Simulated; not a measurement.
Species: C6H13 (charge 0, doublet). It need not be the lowest isomer of its formula. 
Geometry from a B3LYP-D3(BJ)/def2-TZVP optimisation:
```
C
H 1 1.0979
C 1 1.5289 2 108.15
H 3 1.0902 1 111.93 2 -56.75
H 3 1.0909 4 107.85 1 -122.29
H 3 1.0941 4 107.89 5 -116.04
C 1 1.5330 2 107.67 3 -121.53
H 7 1.0944 1 108.46 2 -65.01
H 7 1.0960 8 106.11 1 116.71
C 7 1.5265 8 108.95 9 117.85
H 10 1.0908 7 111.94 8 -173.64
H 10 1.0915 11 107.43 7 -122.04
H 10 1.0931 11 107.68 12 -115.72
C 1 1.5381 2 107.31 7 -118.86
H 14 1.0965 1 109.28 2 -177.43
H 14 1.1030 15 105.03 1 115.57
C 14 1.4838 15 110.10 16 117.81
H 17 1.0810 14 121.40 15 -29.94
H 17 1.0826 18 117.67 14 171.92
```
Charge 0, spin multiplicity 2.

Total electronic energies in hartree. Cores are frozen in the correlated levels unless marked. UHF or UKS for open shells. No spin-orbit coupling. Non-relativistic. Basis-set limits of correlation are two-point, X^-3; Hartree-Fock from the larger set. [CCSD(T)-MP2]/basis is that difference in the basis named.

```json
[
 {"level": "HF/STO-3G", "program": "unnamed code", "energy (Eh)": "-231.97850"},
 {"level": "RI-HF/cc-pVQZ", "program": "unnamed code", "energy (Eh)": "-234.83076"},
 {"level": "PBE-D4/def2-TZVPD", "program": "unnamed code + dftd4", "energy (Eh)": "-236.15841"},
 {"level": "revPBE-D4/def2-TZVPD", "program": "unnamed code + dftd4", "energy (Eh)": "-236.45931"},
 {"level": "PBE0/STO-3G", "program": "unnamed code", "energy (Eh)": "-233.32340"},
 {"level": "PBE0/def2-TZVP", "program": "unnamed code", "energy (Eh)": "-236.19440"},
 {"level": "PBE0/def2-QZVPP", "program": "unnamed code", "energy (Eh)": "-236.21208"},
 {"level": "r2SCANh/def2-TZVPD", "program": "unnamed code", "energy (Eh)": "-236.33529"},
 {"level": "HSE06-D3(BJ)/def2-TZVPD", "program": "unnamed code + dftd3", "energy (Eh)": "-236.18914"},
 {"level": "HSE06/def2-TZVPD", "program": "unnamed code", "energy (Eh)": "-236.17953"},
 {"level": "CAM-B3LYP-D4/def2-TZVPD", "program": "unnamed code + dftd4", "energy (Eh)": "-236.35968"},
 {"level": "CAM-B3LYP/def2-TZVPD", "program": "unnamed code", "energy (Eh)": "-236.34779"},
 {"level": "RPA@PBE/cc-pVQZ", "program": "unnamed code", "energy (Eh)": "-236.65599"},
 {"level": "RI-MP2/cc-pVTZ", "program": "unnamed code", "energy (Eh)": "-235.84764"},
 {"level": "SCS-MP2/6-31G*", "program": "unnamed code", "energy (Eh)": "-235.49549"},
 {"level": "SCS-MP2/cc-pVTZ", "program": "unnamed code", "energy (Eh)": "-235.85690"},
 {"level": "CCSD/STO-3G", "program": "unnamed code", "energy (Eh)": "-232.37219"},
 {"level": "CCSD/6-31G*", "program": "unnamed code", "energy (Eh)": "-235.57740"},
 {"level": "CCSD/cc-pVTZ", "program": "unnamed code", "energy (Eh)": "-235.91926"},
 {"level": "CCSD(T)/6-31G*", "program": "unnamed code", "energy (Eh)": "-235.60196"},
 {"level": "CCSD(T)/cc-pVDZ", "program": "unnamed code", "energy (Eh)": "-235.70935"},
 {"level": "RI-MP2/CBS(cc-pVTZ,cc-pVQZ)+[CCSD(T)-MP2]/cc-pVDZ", "program": "unnamed code", "energy (Eh)": "-236.0861"},
 {"level": "RI-MP2/CBS(cc-pVTZ,cc-pVQZ)+[CCSD(T)-MP2]/cc-pVTZ", "program": "unnamed code", "energy (Eh)": "-236.0861"}
]
```

Totals of different functionals don't rank their quality; only differences between species are comparable.
